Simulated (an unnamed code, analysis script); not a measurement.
# Collinear and non-collinear states of MnAs, part 2 of 2

Wanted: the lowest arrangement of moments that fits this cell of MnAs.

unnamed code; PBE, PAW set soft_1.

So far, integrated |m| (μB): step 2 (two spin channels first) 14.0.

The database entry behind the starting cell differs from later determinations by our own check (0.1 to 0.3 % short, probably kX units), so it need not match the best structure at ambient conditions.

## Step 4: Start: ferro

Level of this step: unnamed-code DFT on spinors from a typed pattern of moment directions; PBE, PAW set soft_1; PAW set soft_1 (unnamed code).

The parallel pattern comes first.

Contents of input.yaml:

```yaml
crystal:
  lattice:
    - [3.71, 0.0, 0.0]
    - [-1.855, 3.212954248, 0.0]
    - [0.0, 0.0, 11.382]
  atoms:
    - { symbol: Mn, position: [0.0, 0.0, 0.0], spin: 3.14, spin_axis: [0.0, 0.0, 1.0] }
    - { symbol: Mn, position: [0.0, 0.0, 0.5], spin: 3.14, spin_axis: [0.0, 0.0, 1.0] }
    - { symbol: Mn, position: [0.0, 0.0, 0.25], spin: 3.14, spin_axis: [0.0, 0.0, 1.0] }
    - { symbol: Mn, position: [0.0, 0.0, 0.75], spin: 3.14, spin_axis: [0.0, 0.0, 1.0] }
    - { symbol: As, position: [0.3333333333, 0.6666666667, 0.125] }
    - { symbol: As, position: [0.3333333333, 0.6666666667, 0.625] }
    - { symbol: As, position: [0.6666666667, 0.3333333333, 0.375] }
    - { symbol: As, position: [0.6666666667, 0.3333333333, 0.875] }
kpoints:
  mp_grid: { grid: [12, 12, 4] }
hamiltonian:
  xc: pbe
  pseudopotentials: { kind: paw, paw: { folder: soft_1 } }
scf:
  occupations: { method: fermi_dirac, width: 0.05 }
  max_iter: 120
  convergence: { dr2_threshold: 1.0e-08 }
  lower_state_search: "off"
basis:
  ecutwfc: 420.0
magnetization:
  noncollinear: true
```

Run with:

```
dft run input.yaml --threads 2 --pin off --max-ram 5632MiB --backend cpu --events-out ev --progress --plain --runs-dir out
```

Numbers of over 12 decimals in the logs are rounded to 6 here.

The log of the run:

```text
[...]
Crystal: 8 atoms, lattice volume = 135.674 Å³
Basis set: ecut = 420 eV, 2667 PW (Γ)
Bands: 144, of which v1, the nominal top of the filled ones, is band 120 counted from 1 (119 counted from 0)
Symmetry: 48 space group operations + 48 with time reversal
Moments: of one size on atoms that these operations exchange, one fixing the others by the rotation that the starting moments gave each, and all in one plane where the starting moments lie in one or along one axis (crystal.symmetry.detect: false holds none)
k-points: 57 of 576
[...]
Starting moments: Σ|m| = 12.56 μB on 4 of 8 sites
[...]
SCF iter   1: F=—  HF=-35021.205061 eV  |F-HF|=—  |Δ(HF+E_count)|=         —  Δρ=6.06e-2  dr2=5.67e0  dr2_m=2.60e-1  ethr=3.10e-3  |M|=1.14e1 ∫|m|=1.25e1 μB  |m|>n=0.0e0 m-floor=0.0e0 τ_xc=0.0e0  β_m=1.00  ⟨swp⟩=5.1  Hψ=24871  notcnv=0  defer=25
[...]
spin=Noncollinear: Kerker preconditioning applied to the charge; magnetization (m_x, m_y, m_z) channels mix plain (no charge-response kernel on spin).
SCF iter   2: F=—  HF=-35021.613060 eV  |F-HF|=—  |Δ(HF+E_count)|=   4.08e-1  Δρ=2.07e-2  dr2=6.90e-1  dr2_m=1.11e-1  ethr=3.10e-3  |M|=1.18e1 ∫|m|=1.32e1 μB  |m|>n=0.0e0 m-floor=0.0e0 τ_xc=0.0e0  β_m=1.00  ⟨swp⟩=2.0  Hψ=12427  notcnv=0  defer=284
[...]
SCF iter   6: F=—  HF=-35021.555691 eV  |F-HF|=—  |Δ(HF+E_count)|=   3.69e-2  Δρ=1.90e-3  dr2=1.57e-3  dr2_m=1.27e-4  ethr=3.16e-5  |M|=1.24e1 ∫|m|=1.39e1 μB  |m|>n=0.0e0 m-floor=0.0e0 τ_xc=0.0e0  β_m=0.30  ⟨swp⟩=2.0  Hψ=12002  notcnv=0  defer=215
[...]
spin-set hold released at iteration 6 (site moments contracting): the magnetisation degrees of freedom join the quasi-Newton model from the next iteration; the mixer history was flushed
SCF iter   7: F=—  HF=-35021.583476 eV  |F-HF|=—  |Δ(HF+E_count)|=   2.78e-2  Δρ=1.53e-3  dr2=1.41e-3  dr2_m=3.97e-4  ethr=1.31e-6  |M|=1.24e1 ∫|m|=1.39e1 μB  |m|>n=0.0e0 m-floor=0.0e0 τ_xc=0.0e0  β_m=0.65  ⟨swp⟩=2.0  Hψ=15438  notcnv=0  defer=215
[...]
SCF iter  15: F=-35021.613128 eV  HF=-35021.613128 eV  |F-HF|=2.98e-10  |Δ(HF+E_count)|=   1.19e-8  Δρ=1.93e-6  dr2=7.37e-9  dr2_m=1.72e-10  ethr=8.33e-12  |M|=1.25e1 ∫|m|=1.40e1 μB  |m|>n=0.0e0 m-floor=0.0e0 τ_xc=0.0e0  ⟨swp⟩=1.9  Hψ=20402  notcnv=0
SCF 1 converged in 15 iterations: F = -35021.613128 eV  dr2 = 7.37e-9
[...]
SCF converged after 15 iterations
Stability not checked: this state was not tested for a lower state beside it, because this non-collinear magnet's GGA is evaluated by the locally collinear projection, under which the energy is not smooth in the magnetisation (locally_collinear_gga; see scf.lower_state_search)
Magnetization: |M| = 12.4802 μB,  M = (+0.0000, +0.0000, +12.4802) μB
Absolute magnetization: 14.0181 μB (∫|m|, with the PAW one-centre terms)
Moment direction: held on its axis by an average over the rotations of spin about it
  site 0: m = (+0.0000, +0.0000, +3.1408) μB, |m| = 3.1408 μB  (R = 1.06 Å)
  site 1: m = (+0.0000, +0.0000, +3.1408) μB, |m| = 3.1408 μB  (R = 1.06 Å)
  site 2: m = (+0.0000, +0.0000, +3.1408) μB, |m| = 3.1408 μB  (R = 1.06 Å)
  site 3: m = (+0.0000, +0.0000, +3.1408) μB, |m| = 3.1408 μB  (R = 1.06 Å)
  site 4: m = (+0.0000, +0.0000, -0.1264) μB, |m| = 0.1264 μB  (R = 1.06 Å)
  site 5: m = (+0.0000, +0.0000, -0.1264) μB, |m| = 0.1264 μB  (R = 1.06 Å)
  site 6: m = (+0.0000, +0.0000, -0.1264) μB, |m| = 0.1264 μB  (R = 1.06 Å)
  site 7: m = (+0.0000, +0.0000, -0.1264) μB, |m| = 0.1264 μB  (R = 1.06 Å)
Free energy (F): -35021.613128 eV
[...]
Internal energy: -35021.568344 eV  (E = F + TS)
E sigma→0 (E₀):  -35021.590736 eV
Entropy (-TS):   -0.044784 eV (-5.598 meV/atom)
Fermi energy:    12.902795 eV
[...]
```

Elapsed: 3.3 min, on 2 threads of Arm Neoverse V1, shared host; peak memory 1.9 GiB.

It ends ferromagnetic; the largest site carries 3.14 μB.

Spin moment in the atom's sphere by atom:

| atom | x (μB) | y (μB) | z (μB) | size |
| --- | --- | --- | --- | --- |
| Mn1 | 0.00 | 0.00 | 3.14 | 3.14 |
| Mn2 | 0.00 | 0.00 | 3.14 | 3.14 |
| Mn3 | 0.00 | 0.00 | 3.14 | 3.14 |
| Mn4 | 0.00 | 0.00 | 3.14 | 3.14 |
| As5 | 0.00 | 0.00 | -0.13 | 0.13 |
| As6 | 0.00 | 0.00 | -0.13 | 0.13 |
| As7 | 0.00 | 0.00 | -0.13 | 0.13 |
| As8 | 0.00 | 0.00 | -0.13 | 0.13 |

## Step 5: Start: random 1

Random directions favour no pattern, so the moments can find one that was not thought of.

input.yaml, the sections that differ from step 4:

```yaml
crystal:
  lattice:
    - [3.71, 0.0, 0.0]
    - [-1.855, 3.212954248, 0.0]
    - [0.0, 0.0, 11.382]
  atoms:
    - { symbol: Mn, position: [0.0, 0.0, 0.0], spin: 3.14, spin_axis: [-0.409307, -0.685388, 0.602254] }
    - { symbol: Mn, position: [0.0, 0.0, 0.5], spin: 3.14, spin_axis: [0.459451, -0.680636, 0.570648] }
    - { symbol: Mn, position: [0.0, 0.0, 0.25], spin: 3.14, spin_axis: [0.908814, 0.222765, 0.352751] }
    - { symbol: Mn, position: [0.0, 0.0, 0.75], spin: 3.14, spin_axis: [-0.208654, 0.958698, -0.193292] }
    - { symbol: As, position: [0.3333333333, 0.6666666667, 0.125] }
    - { symbol: As, position: [0.3333333333, 0.6666666667, 0.625] }
    - { symbol: As, position: [0.6666666667, 0.3333333333, 0.375] }
    - { symbol: As, position: [0.6666666667, 0.3333333333, 0.875] }
output:
  write_density: true
  write_potential: true
  elf: true
  volumetric_format: npy
# kpoints, hamiltonian, scf, basis, magnetization: as in step 4
```

The log of the run:

```text
[...]
Crystal: 8 atoms, lattice volume = 135.674 Å³
Basis set: ecut = 420 eV, 2667 PW (Γ)
Bands: 144, of which v1, the nominal top of the filled ones, is band 120 counted from 1 (119 counted from 0)
Symmetry: 6 space group operations
[...]
k-points: 124 of 576
[...]
Starting moments: Σ|m| = 12.56 μB on 4 of 8 sites
[...]
k-point 0: bands = [... 116 lower, 12.9113, 13.3187, 13.3187, 13.3187, 13.3187, 13.3951, 13.3951, 13.4524, ... 20 higher]
  k-point 1: bands = [... 116 lower, 12.8131, 13.0995, 13.0995, 13.3385, 13.5515, 13.5515, 13.6120, 13.6120, ... 20 higher]
  k-point 2: bands = [... 116 lower, 12.9247, 12.9247, 13.0872, 13.0872, 13.4223, 13.4223, 13.7438, 13.7438, ... 20 higher]
  k-point 123: bands = [... 116 lower, 11.6078, 11.6078, 12.1965, 12.1965, 12.9100, 13.2327, 13.4161, 13.4161, ... 20 higher]
[key lines of the parts left out:]
SCF converged after 62 iterations
Magnetization: |M| = 12.4801 μB,  M = (+6.3479, +1.1515, +10.6833) μB
Free energy (F): -35021.613128 eV
Fermi energy:    12.902812 eV
```

Elapsed: 34 min, on 2 threads; peak memory 3.4 GiB; 67 min of CPU time.

It ends ferromagnetic; the largest site carries 3.14 μB.

Spin moment in the atom's sphere by atom:

| atom | x (μB) | y (μB) | z (μB) | size |
| --- | --- | --- | --- | --- |
| Mn1 | 1.60 | 0.29 | 2.69 | 3.14 |
| Mn2 | 1.60 | 0.29 | 2.69 | 3.14 |
| Mn3 | 1.60 | 0.29 | 2.69 | 3.14 |
| Mn4 | 1.60 | 0.29 | 2.69 | 3.14 |
| As5 | -0.06 | -0.01 | -0.11 | 0.13 |
| As6 | -0.06 | -0.01 | -0.11 | 0.13 |
| As7 | -0.06 | -0.01 | -0.11 | 0.13 |
| As8 | -0.06 | -0.01 | -0.11 | 0.13 |

## Step 6: Start: collinear ++--

input.yaml, the sections that differ from step 5:

```yaml
crystal:
  lattice:
    - [3.71, 0.0, 0.0]
    - [-1.855, 3.212954248, 0.0]
    - [0.0, 0.0, 11.382]
  atoms:
    - { symbol: Mn, position: [0.0, 0.0, 0.0], spin: 3.14, spin_axis: [0.0, 0.0, 1.0] }
    - { symbol: Mn, position: [0.0, 0.0, 0.5], spin: 3.14, spin_axis: [0.0, 0.0, 1.0] }
    - { symbol: Mn, position: [0.0, 0.0, 0.25], spin: 3.14, spin_axis: [0.0, 0.0, -1.0] }
    - { symbol: Mn, position: [0.0, 0.0, 0.75], spin: 3.14, spin_axis: [0.0, 0.0, -1.0] }
    - { symbol: As, position: [0.3333333333, 0.6666666667, 0.125] }
    - { symbol: As, position: [0.3333333333, 0.6666666667, 0.625] }
    - { symbol: As, position: [0.6666666667, 0.3333333333, 0.375] }
    - { symbol: As, position: [0.6666666667, 0.3333333333, 0.875] }
# kpoints, hamiltonian, scf, basis, magnetization: as in step 5
# output: removed
```

The log of the run:

```text
[...]
Crystal: 8 atoms, lattice volume = 135.674 Å³
Basis set: ecut = 420 eV, 2667 PW (Γ)
Bands: 144, of which v1, the nominal top of the filled ones, is band 120 counted from 1 (119 counted from 0)
Symmetry: 48 space group operations + 48 with time reversal
[...]
k-points: 57 of 576
[...]
Starting moments: Σ|m| = 12.56 μB on 4 of 8 sites
[...]
site 5: m = (+0.0000, +0.0000, -0.0000) μB, |m| = 0.0000 μB  (R = 1.06 Å)
  site 6: m = (+0.0000, +0.0000, -0.0000) μB, |m| = 0.0000 μB  (R = 1.06 Å)
  site 7: m = (+0.0000, +0.0000, +0.0000) μB, |m| = 0.0000 μB  (R = 1.06 Å)
Free energy (F): -35021.347950 eV
[...]
Internal energy: -35021.283590 eV  (E = F + TS)
E sigma→0 (E₀):  -35021.315770 eV
Entropy (-TS):   -0.064359 eV (-8.045 meV/atom)
Fermi energy:    12.730068 eV
[...]
[key lines of the parts left out:]
SCF converged after 15 iterations
Magnetization: |M| = 0.0000 μB,  M = (+0.0000, +0.0000, +0.0000) μB
```

Wall time 3.1 min (2 threads); peak memory 1.9 GiB.

It ends antiferromagnetic; the largest site carries 2.98 μB.

Spin moment in the atom's sphere by atom:

| atom | x (μB) | y (μB) | z (μB) | size |
| --- | --- | --- | --- | --- |
| Mn1 | 0.00 | 0.00 | 2.98 | 2.98 |
| Mn2 | 0.00 | 0.00 | 2.98 | 2.98 |
| Mn3 | 0.00 | 0.00 | -2.98 | 2.98 |
| Mn4 | 0.00 | 0.00 | -2.98 | 2.98 |
| As5 | 0.00 | 0.00 | 0.00 | 0.00 |
| As6 | 0.00 | 0.00 | 0.00 | 0.00 |
| As7 | 0.00 | 0.00 | 0.00 | 0.00 |
| As8 | 0.00 | 0.00 | 0.00 | 0.00 |

## Step 7: Start: collinear +-+-

input.yaml, the sections that differ from step 6:

```yaml
crystal:
  lattice:
    - [3.71, 0.0, 0.0]
    - [-1.855, 3.212954248, 0.0]
    - [0.0, 0.0, 11.382]
  atoms:
    - { symbol: Mn, position: [0.0, 0.0, 0.0], spin: 3.14, spin_axis: [0.0, 0.0, 1.0] }
    - { symbol: Mn, position: [0.0, 0.0, 0.5], spin: 3.14, spin_axis: [0.0, 0.0, -1.0] }
    - { symbol: Mn, position: [0.0, 0.0, 0.25], spin: 3.14, spin_axis: [0.0, 0.0, 1.0] }
    - { symbol: Mn, position: [0.0, 0.0, 0.75], spin: 3.14, spin_axis: [0.0, 0.0, -1.0] }
    - { symbol: As, position: [0.3333333333, 0.6666666667, 0.125] }
    - { symbol: As, position: [0.3333333333, 0.6666666667, 0.625] }
    - { symbol: As, position: [0.6666666667, 0.3333333333, 0.375] }
    - { symbol: As, position: [0.6666666667, 0.3333333333, 0.875] }
# kpoints, hamiltonian, scf, basis, magnetization: as in step 6
```

The log of the run:

```text
[...]
Crystal: 8 atoms, lattice volume = 135.674 Å³
Basis set: ecut = 420 eV, 2667 PW (Γ)
Bands: 144, of which v1, the nominal top of the filled ones, is band 120 counted from 1 (119 counted from 0)
Symmetry: 24 space group operations + 24 with time reversal
[...]
k-points: 57 of 576 (time reversal used)
[...]
site 5: m = (+0.0000, +0.0000, +0.1152) μB, |m| = 0.1152 μB  (R = 1.06 Å)
  site 6: m = (+0.0000, +0.0000, +0.0000) μB, |m| = 0.0000 μB  (R = 1.06 Å)
  site 7: m = (+0.0000, +0.0000, -0.0000) μB, |m| = 0.0000 μB  (R = 1.06 Å)
Free energy (F): -35021.560641 eV
[...]
Internal energy: -35021.519922 eV  (E = F + TS)
E sigma→0 (E₀):  -35021.540281 eV
Entropy (-TS):   -0.040719 eV (-5.090 meV/atom)
Fermi energy:    12.855690 eV
[...]
[key lines of the parts left out:]
SCF converged after 16 iterations
Magnetization: |M| = 0.0000 μB,  M = (+0.0000, +0.0000, +0.0000) μB
```

It took 3.4 min on 2 threads; peak memory 1.9 GiB.

It ends antiferromagnetic; the largest site carries 3.06 μB.

Spin moment in the atom's sphere by atom:

| atom | x (μB) | y (μB) | z (μB) | size |
| --- | --- | --- | --- | --- |
| Mn1 | 0.00 | 0.00 | 3.06 | 3.06 |
| Mn2 | 0.00 | 0.00 | -3.06 | 3.06 |
| Mn3 | 0.00 | 0.00 | 3.06 | 3.06 |
| Mn4 | 0.00 | 0.00 | -3.06 | 3.06 |
| As5 | 0.00 | 0.00 | -0.12 | 0.12 |
| As6 | 0.00 | 0.00 | 0.12 | 0.12 |
| As7 | 0.00 | 0.00 | 0.00 | 0.00 |
| As8 | 0.00 | 0.00 | 0.00 | 0.00 |

## Step 8: Start: 90 degrees in a plane

input.yaml, the sections that differ from step 7:

```yaml
crystal:
  lattice:
    - [3.71, 0.0, 0.0]
    - [-1.855, 3.212954248, 0.0]
    - [0.0, 0.0, 11.382]
  atoms:
    - { symbol: Mn, position: [0.0, 0.0, 0.0], spin: 3.14, spin_axis: [1.0, 0.0, 0.0] }
    - { symbol: Mn, position: [0.0, 0.0, 0.5], spin: 3.14, spin_axis: [0.0, 1.0, 0.0] }
    - { symbol: Mn, position: [0.0, 0.0, 0.25], spin: 3.14, spin_axis: [-1.0, 0.0, 0.0] }
    - { symbol: Mn, position: [0.0, 0.0, 0.75], spin: 3.14, spin_axis: [0.0, -1.0, 0.0] }
    - { symbol: As, position: [0.3333333333, 0.6666666667, 0.125] }
    - { symbol: As, position: [0.3333333333, 0.6666666667, 0.625] }
    - { symbol: As, position: [0.6666666667, 0.3333333333, 0.375] }
    - { symbol: As, position: [0.6666666667, 0.3333333333, 0.875] }
# kpoints, hamiltonian, scf, basis, magnetization: as in step 7
```

The log of the run:

```text
[...]
Crystal: 8 atoms, lattice volume = 135.674 Å³
Basis set: ecut = 420 eV, 2667 PW (Γ)
Bands: 144, of which v1, the nominal top of the filled ones, is band 120 counted from 1 (119 counted from 0)
Symmetry: 24 space group operations + 24 with time reversal
[...]
k-points: 57 of 576 (time reversal used)
[...]
site 5: m = (+0.0000, +0.0000, +0.0000) μB, |m| = 0.0000 μB  (R = 1.06 Å)
  site 6: m = (+0.0814, -0.0814, +0.0000) μB, |m| = 0.1152 μB  (R = 1.06 Å)
  site 7: m = (-0.0814, +0.0814, -0.0000) μB, |m| = 0.1152 μB  (R = 1.06 Å)
Free energy (F): -35021.560641 eV
[...]
Internal energy: -35021.519922 eV  (E = F + TS)
E sigma→0 (E₀):  -35021.540281 eV
Entropy (-TS):   -0.040719 eV (-5.090 meV/atom)
Fermi energy:    12.855695 eV
[...]
[key lines of the parts left out:]
SCF converged after 42 iterations
Magnetization: |M| = 0.0000 μB,  M = (-0.0000, +0.0000, -0.0000) μB
```

It took 9.9 min on 2 threads; peak memory 1.9 GiB; 20 min of CPU time.

It ends antiferromagnetic; the largest site carries 3.06 μB.

## Step 9: Start: random 2

input.yaml, the sections that differ from step 8:

```yaml
crystal:
  lattice:
    - [3.71, 0.0, 0.0]
    - [-1.855, 3.212954248, 0.0]
    - [0.0, 0.0, 11.382]
  atoms:
    - { symbol: Mn, position: [0.0, 0.0, 0.0], spin: 3.14, spin_axis: [0.489956, 0.639897, 0.592009] }
    - { symbol: Mn, position: [0.0, 0.0, 0.5], spin: 3.14, spin_axis: [-0.348126, 0.051267, -0.936045] }
    - { symbol: Mn, position: [0.0, 0.0, 0.25], spin: 3.14, spin_axis: [0.859236, 0.054501, 0.508669] }
    - { symbol: Mn, position: [0.0, 0.0, 0.75], spin: 3.14, spin_axis: [0.941437, -0.219491, 0.255971] }
    - { symbol: As, position: [0.3333333333, 0.6666666667, 0.125] }
    - { symbol: As, position: [0.3333333333, 0.6666666667, 0.625] }
    - { symbol: As, position: [0.6666666667, 0.3333333333, 0.375] }
    - { symbol: As, position: [0.6666666667, 0.3333333333, 0.875] }
# kpoints, hamiltonian, scf, basis, magnetization: as in step 8
```

The log of the run:

```text
Engine: dft, aarch64-unknown-linux-gnu
Pseudopotentials: kind: paw
Pseudopotential: Mn, paw, valence charge 15, recommended cutoff 420 eV (normal), soft_1/Mn.paw
Pseudopotential: As, paw, valence charge 15, recommended cutoff 420 eV (normal), soft_1/As.paw
Functional definition: PBE
  parameter kappa = 0.804
  parameter beta = 0.066725
  exchange = pbe_x(kappa = kappa, mu = beta*pi^2/3)
  correlation = pbe_c(beta = beta)
Crystal: 8 atoms, lattice volume = 135.674 Å³
Basis set: ecut = 420 eV, 2667 PW (Γ)
[...]
SCF iter  99: F=—  HF=-35021.531164 eV  |F-HF|=—  |Δ(HF+E_count)|=   1.80e-2  Δρ=1.48e-2  dr2=2.37e-2  dr2_m=1.28e-1  ethr=5.48e-8  |M|=1.18e1 ∫|m|=1.43e1 μB  |m|>n=0.0e0 m-floor=0.0e0 τ_xc=1.8e-1 mc-row=0.0e0  β_m=0.41  ⟨swp⟩=4.4  Hψ=61362  notcnv=0  defer=504  recentre
SCF iter 100: F=—  HF=-35021.543504 eV  |F-HF|=—  |Δ(HF+E_count)|=   1.23e-2  Δρ=1.24e-2  dr2=1.77e-2  dr2_m=8.06e-2  ethr=5.48e-8  |M|=1.16e1 ∫|m|=1.43e1 μB  |m|>n=0.0e0 m-floor=0.0e0 τ_xc=1.5e-1 mc-row=0.0e0  β_m=0.61  ⟨swp⟩=3.0  Hψ=41023  notcnv=0  defer=506
```

It took 56 min on 2 threads; peak memory 3.3 GiB.

The run was cut off at the time left to it in the session, and no result is taken from it.

## Step 10: The textures side by side

The last two columns average e·e over the pairs of the two nearest shells of magnetic atoms: 1 is parallel, −1 opposed.

The states reached:

| start | final state | energy (meV/magnetic atom) | net moment (μB/cell) | mean moment (μB) | least moment (μB) | typed angles to the first (deg) | final angles to the first (deg) | triple product of the first three | mean cosine, nearest magnetic neighbours | second shell |
| --- | --- | --- | --- | --- | --- | --- | --- | --- | --- | --- |
| ferro | ferromagnetic | 0 | 12.48 | 3.141 | 3.141 | 0 0 0 | 0 0 0 | 0 | 1 | 1 |
| random 1 | ferromagnetic | 0 | 12.48 | 3.141 | 3.141 | 52 108 133 | 0 0 0 | 0 | 1 | 1 |
| collinear ++-- | antiferromagnetic | 66.29 | 0 | 2.985 | 2.985 | 0 180 180 | 0 180 180 | 0 | -1 | 1 |
| collinear +-+- | antiferromagnetic | 13.12 | 0 | 3.062 | 3.062 | 180 0 180 | 180 0 180 | 0 | 0 | 1 |
| 90 degrees in a plane | antiferromagnetic | 13.12 | 0 | 3.062 | 3.062 | 90 180 90 | 180 180 0 | 0 | 0 | 1 |

## Step 11: What came out

| Item | Value |
| --- | --- |
| lowest state found | ferromagnetic |
| mean cosine between nearest magnetic neighbours there | 1.0 |
| net moment of the lowest state | 12.5 μB a cell |
| mean moment in the lowest state | 3.14 μB |

In words: The lowest state found is ferromagnetic, reached from the start «ferro», 13.1 meV a magnetic atom under the next one (antiferromagnetic). 2 of the 5 converged starts end within 0.1 meV of the lowest. 2 starts left the typed angles, so their energies belong to the state reached. No result came from «random 2». Without spin–orbit coupling only the angles between moments count. Only the listed patterns were tried. The 6 spinor runs took 1.8 h of wall time, added up. Computed site moments are spin alone, inside a sphere; measured ones hold the orbital part and are lowered by fluctuations. Energies are free energies at a smearing of 0.05 eV, and with partly filled levels differences shift, at times strongly, as the smearing goes to zero. In doubt: the program's search for lower states was switched off, so a lower magnetic state than those reached may exist.

Comparison with the measured values:

| quantity | measured | PBE, PAW set soft_1 |
| --- | --- | --- |
| moment (Mn) (μB) | 3.4 | 3.14 (-7.6 %) |

Measured values from arxiv:2408.07781 (2024).

How well it matches: The moment is off by -7.6 %. No cell relaxation is part of this session.

[Logs and program files are shortened in this print: banners, set-up blocks, solver, clock and traceback lines can be left out without a mark of their own.]

[Logs are printed without paths, hosts, clocks, repeated set-up lines and the standing remarks that a program may print on its own settings, such as how far it seeks lower states.]

[Hosts, paths, dates, database ids (printed as entryN), source tags and the programs' standing remarks are cut or masked in the printed files.]
